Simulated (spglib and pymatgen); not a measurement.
Space group Pm-3m (No. 221); a = 4.104 Å, b = 4.104 Å, c = 4.104 Å, α = 90.00°, β = 90.00°, γ = 90.00°

```csv
atom,site,symmetry,x,y,z
Mo,1a,m-3m,0.0000,0.0000,0.0000
F,3d,4/mm.m,0.0000,0.0000,0.5000
```

### Question
List the spots of the zero-order Laue zone for the beam along [1 -1 0].

### Answer
one of each Friedel pair, out to 0.97 1/Å (kinematic intensities, thin crystal, no double diffraction; above 0.5 % of the strongest):

```json
[
 {"hkl": "001", "g (1/Å)": "0.244", "d (Å)": "4.104", "I (%)": "100"},
 {"hkl": "110", "g (1/Å)": "0.345", "d (Å)": "2.902", "I (%)": "25"},
 {"hkl": "111", "g (1/Å)": "0.422", "d (Å)": "2.369", "I (%)": "1.4"},
 {"hkl": "1 1 -1", "g (1/Å)": "0.422", "d (Å)": "2.369", "I (%)": "1.4"},
 {"hkl": "002", "g (1/Å)": "0.487", "d (Å)": "2.052", "I (%)": "83"},
 {"hkl": "112", "g (1/Å)": "0.597", "d (Å)": "1.675", "I (%)": "8.4"},
 {"hkl": "1 1 -2", "g (1/Å)": "0.597", "d (Å)": "1.675", "I (%)": "8.4"},
 {"hkl": "220", "g (1/Å)": "0.689", "d (Å)": "1.451", "I (%)": "43"},
 {"hkl": "221", "g (1/Å)": "0.731", "d (Å)": "1.368", "I (%)": "18"},
 {"hkl": "2 2 -1", "g (1/Å)": "0.731", "d (Å)": "1.368", "I (%)": "18"},
 {"hkl": "003", "g (1/Å)": "0.731", "d (Å)": "1.368", "I (%)": "18"},
 {"hkl": "222", "g (1/Å)": "0.844", "d (Å)": "1.185", "I (%)": "27"},
 {"hkl": "2 2 -2", "g (1/Å)": "0.844", "d (Å)": "1.185", "I (%)": "27"},
 {"hkl": "004", "g (1/Å)": "0.975", "d (Å)": "1.026", "I (%)": "18"}
]
```

The structure is the DFT-relaxed one (GGA, GGA+U or r2SCAN) of Materials Project entry mp-554201. Analysis: spglib and pymatgen, 0.01 Å.
